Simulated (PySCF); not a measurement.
Gas-phase reaction: 2 BHCl2 + BH → 2 BCl2 + BH3

Method: PySCF energies plus ideal-gas RRHO corrections (1 bar). † marks an energy on the PBE0/def2-TZVP geometry and frequencies; other levels use their own. 6-31G* has spherical d functions here. Open shells (unrestricted): BCl2 (multiplicity 2); the rest are closed-shell singlets. B3LYP is the form with VWN-RPA correlation.

```
level               ΔH°(298 K), kJ
------------------  --------------
B3LYP/6-31G*                   ___
HF/6-31G*                       24
PBE/def2-TZVP†                  47
PBE0/def2-QZVP†                ___
PBE0/def2-TZVP                  50
ωB97X-V/def2-TZVP†             ___
```

Q: Fill in the missing entries.

A: 
- B3LYP/6-31G*, ΔH°(298 K), kJ: 67
- PBE0/def2-QZVP†, ΔH°(298 K), kJ: 49
- ωB97X-V/def2-TZVP†, ΔH°(298 K), kJ: 87
